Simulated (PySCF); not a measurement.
Constitutional and geometric isomers with formula CH5BSi. Gas-phase values, no solvent. One relaxed conformer stands for each flexible species; it need not be the lowest. Strings in code marks are SMILES.

The T1 excitation (TDA) from two functionals at the same geometries (r2SCAN-D4/def2-TZVP), both in PySCF: PBE-D3(BJ)/def2-TZVP and r2SCAN-D4/def2-TZVP. Excitations are Tamm–Dancoff values on a coarser integration grid. The basis has no diffuse functions, so Rydberg states are missing or too high.

```tsv
species	PBE-D3(BJ)/def2-TZVP (eV)
`B1C[SiH2]1`	2.94
`[H]/B=C\[SiH3]`	3.37
`[H]/B=[SiH]/C`	0.49
`BC=[SiH2]`	2.67
`B[SiH]=C`	1.55
`[SiH2]=BC`	1.31
```

### Question
What does r2SCAN-D4/def2-TZVP give for each?

### Answer

- `B1C[SiH2]1`: 2.98
- `[H]/B=C\[SiH3]`: 3.61
- `[H]/B=[SiH]/C`: 0.58
- `BC=[SiH2]`: 2.59
- `B[SiH]=C`: 1.47
- `[SiH2]=BC`: 1.43
Over these rows, drawn at random from the members with no instability flagged (it was tested for open shells, ions and some series alone), PBE minus r2SCAN-D4: mean -0.05 eV, from -0.24 eV to +0.09 eV.
